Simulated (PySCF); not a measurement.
Gas-phase reaction: 4 SiH3Br + 3 SiF2 ⇌ SiBr4 + i-Si4H10 + 2 SiHF3

Method: PySCF energies plus ideal-gas RRHO corrections (1 bar). † marks an energy on the PBE0/def2-TZVP geometry and frequencies; other levels use their own. 6-31G* has spherical d functions here. All species are closed-shell singlets. B3LYP is the form with VWN-RPA correlation. Br: all electrons, no relativistic terms. The harmonic model lacks anharmonicity and excited electronic states, which grow with temperature; levels with a mode under 35 cm⁻¹ are left out. Internal rotation in i-Si4H10 is treated as a harmonic vibration of one conformer, which makes the entropy rough. Soft modes under 120 cm⁻¹ make the harmonic entropy rough for SiBr4.

ΔH° and ΔS° at 298 K: B3LYP/6-31G* -388 kJ, -476 J/K; BLYP/def2-TZVP† -319 kJ, -476 J/K; HF/6-31G* -391 kJ, -484 J/K.

Q: With the heat capacities included, give log10 K (1 bar) at 500, 600, 1000, 1800, 2000 K from B3LYP/6-31G*, BLYP/def2-TZVP†, HF/6-31G*.

A: 
```
T (K)  B3LYP/6-31G*  BLYP/def2-TZVP†  HF/6-31G*
-----  ------------  ---------------  ---------
500            15.9              8.6       15.8
600             9.3              3.3        9.2
1000           -3.5             -7.1       -3.8
1800          -11.4            -13.4      -11.7
2000          -12.3            -14.1      -12.7
```
